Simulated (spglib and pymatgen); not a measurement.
# TiMo in Cmmm

Space group Cmmm (No. 65); a = 3.187 Å, b = 4.721 Å, c = 4.251 Å, α = β = γ = 90.00°

```
atom  site  symmetry       x       y       z
----  ----  --------  ------  ------  ------
Ti      2c       mmm  0.0000  0.5000  0.5000
Mo      2a       mmm  0.0000  0.0000  0.0000
```

In a 2×2×2 supercell of the conventional cell, repeated periodically, the Ti atom at (0.0000, 0.5000, 0.5000) of the first cell is removed; no atom relaxes.

Task: Give the symmetry of the changed crystal and its independent sites.

Result: Orthorhombic, point group mmm (order 8, from 8), Pearson symbol oP31. Sites in one of the equivalent settings:

Space group Pmmm (No. 47); a = 6.3743 Å, b = 8.5014 Å, c = 9.4417 Å, α = β = γ = 90.00°

| atom | site | symmetry | x | y | z |
|---|---|---|---|---|---|
| Ti | 4x | .m. | 0.2500 | 0.5000 | 0.2500 |
| Ti | 4w | .m. | 0.2500 | 0.0000 | 0.2500 |
| Mo | 4u | m.. | 0.0000 | 0.2500 | 0.2500 |
| Mo | 4v | m.. | 0.5000 | 0.2500 | 0.2500 |
| Ti | 1c | mmm | 0.0000 | 0.0000 | 0.5000 |
| Ti | 1e | mmm | 0.0000 | 0.5000 | 0.0000 |
| Ti | 1a | mmm | 0.0000 | 0.0000 | 0.0000 |
| Ti | 1h | mmm | 0.5000 | 0.5000 | 0.5000 |
| Ti | 1d | mmm | 0.5000 | 0.0000 | 0.5000 |
| Ti | 1f | mmm | 0.5000 | 0.5000 | 0.0000 |
| Ti | 1b | mmm | 0.5000 | 0.0000 | 0.0000 |
| Mo | 4z | ..m | 0.2500 | 0.2500 | 0.5000 |
| Mo | 4y | ..m | 0.2500 | 0.2500 | 0.0000 |

Coordinates from mp-1216655 of the Materials Project (computed, not measured). Worked out with spglib and pymatgen to 0.01 Å.
